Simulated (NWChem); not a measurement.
```tsv
	SMILES	formula	geometry optimised at
A	C(=C)C[SiH2]F	C3H7FSi	PBE0/def2-SVP
B	[Br][SnH3]	SnH3Br	PBE0/def2-SVP
C	[Cl][SnH]([CH3])[Cl]	CH4Cl2Sn	PBE0/def2-SVP
D	N[SiH](O)F	SiNH4OF	PBE0/def2-SVP
```

Q: Rank by dipole moment, lowest first, as NWChem gives it at CAM-B3LYP/def2-SVP; def2 core potentials past Kr. Flexible species stand in one conformer each, which need not be the lowest.

A: D (0.85 D), A (1.46 D), B (2.43 D), C (3.46 D)
